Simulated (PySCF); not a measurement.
Gas-phase reaction: SiF₂ + Cl₂ → SiCl₂F₂

Computed with PySCF and rigid-rotor harmonic-oscillator thermochemistry at 1 bar. † marks an energy on the PBE0/def2-TZVP geometry and frequencies; other levels use their own. CCSD(T) freezes the core. All species are closed-shell singlets. B3LYP is the form with VWN-RPA correlation. CCSD(T) isn't extrapolated to the basis-set limit; its ΔH°(298 K) is -494.6 kJ in def2-SVP and -501.9 kJ in def2-TZVPP. The harmonic model lacks anharmonicity and excited electronic states, which grow with temperature; levels with a mode under 35 cm⁻¹ are left out.

ΔH° and ΔS° at 298 K: B3LYP/def2-TZVP† -466 kJ, -157 J/K; CCSD(T)/def2-SVP† -495 kJ, -157 J/K; CCSD(T)/def2-TZVPP† -502 kJ, -157 J/K; M06-2X/def2-TZVP† -503 kJ, -157 J/K; PBE/def2-SVP -477 kJ, -156 J/K; r2SCAN/def2-TZVP† -525 kJ, -157 J/K.

With the heat capacities included, give log10 K (1 bar) at 600, 1200, 1400, 1800, 2500 K from B3LYP/def2-TZVP†, CCSD(T)/def2-SVP†, CCSD(T)/def2-TZVPP†, M06-2X/def2-TZVP†, PBE/def2-SVP, r2SCAN/def2-TZVP†.


```json
[
 {"T (K)": "600", "B3LYP/def2-TZVP†": "32.5", "CCSD(T)/def2-SVP†": "34.9", "CCSD(T)/def2-TZVPP†": "35.6", "M06-2X/def2-TZVP†": "35.7", "PBE/def2-SVP": "33.5", "r2SCAN/def2-TZVP†": "37.6"},
 {"T (K)": "1200", "B3LYP/def2-TZVP†": "12.4", "CCSD(T)/def2-SVP†": "13.6", "CCSD(T)/def2-TZVPP†": "13.9", "M06-2X/def2-TZVP†": "14.0", "PBE/def2-SVP": "12.9", "r2SCAN/def2-TZVP†": "14.9"},
 {"T (K)": "1400", "B3LYP/def2-TZVP†": "9.5", "CCSD(T)/def2-SVP†": "10.6", "CCSD(T)/def2-TZVPP†": "10.9", "M06-2X/def2-TZVP†": "10.9", "PBE/def2-SVP": "10.0", "r2SCAN/def2-TZVP†": "11.7"},
 {"T (K)": "1800", "B3LYP/def2-TZVP†": "5.8", "CCSD(T)/def2-SVP†": "6.6", "CCSD(T)/def2-TZVPP†": "6.8", "M06-2X/def2-TZVP†": "6.9", "PBE/def2-SVP": "6.1", "r2SCAN/def2-TZVP†": "7.5"},
 {"T (K)": "2500", "B3LYP/def2-TZVP†": "2.2", "CCSD(T)/def2-SVP†": "2.7", "CCSD(T)/def2-TZVPP†": "2.9", "M06-2X/def2-TZVP†": "2.9", "PBE/def2-SVP": "2.4", "r2SCAN/def2-TZVP†": "3.4"}
]
```
